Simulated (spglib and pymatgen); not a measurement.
Rb(SnAs)₃ in Pnma

```cif
data_As12Rb4Sn12
_chemical_formula_sum 'Rb4 Sn12 As12'
_space_group_name_H-M_alt 'Pnma'
_space_group_IT_number 62
_space_group_name_Hall '-P 2ac 2n'
_cell_length_a 10.53158
_cell_length_b 4.18649
_cell_length_c 20.00436
_cell_angle_alpha 90.000
_cell_angle_beta 90.000
_cell_angle_gamma 90.000
loop_
_atom_site_label
_atom_site_type_symbol
_atom_site_symmetry_multiplicity
_atom_site_Wyckoff_symbol
_atom_site_fract_x
_atom_site_fract_y
_atom_site_fract_z
_atom_site_occupancy
Rb1 Rb 4 c 0.21187 0.25000 0.95993 1
Sn1 Sn 4 c 0.18093 0.75000 0.15172 1
Sn2 Sn 4 c 0.39808 0.25000 0.25863 1
Sn3 Sn 4 c 0.02150 0.25000 0.37568 1
As1 As 4 c 0.02729 0.25000 0.12399 1
As2 As 4 c 0.11926 0.25000 0.57209 1
As3 As 4 c 0.23709 0.75000 0.28146 1
```

### Question
How many optical modes are there at Γ, of which symmetry, and which show in IR and Raman spectra?

### Answer
Point group mmm, 28 atoms in the primitive cell, 84 modes. Γ = 14Ag + 7B1g + 14B2g + 7B3g + 7Au + 14B1u + 7B2u + 14B3u. Acoustic: B1u + B2u + B3u. IR active: 13B1u + 6B2u + 13B3u. Raman active: 14Ag + 7B1g + 14B2g + 7B3g. Silent: 7Au. (Labels as in phonopy's character tables, standard setting.)

Coordinates from mp-1192409 of the Materials Project (computed, not measured). Worked out with spglib and pymatgen to 0.01 Å.
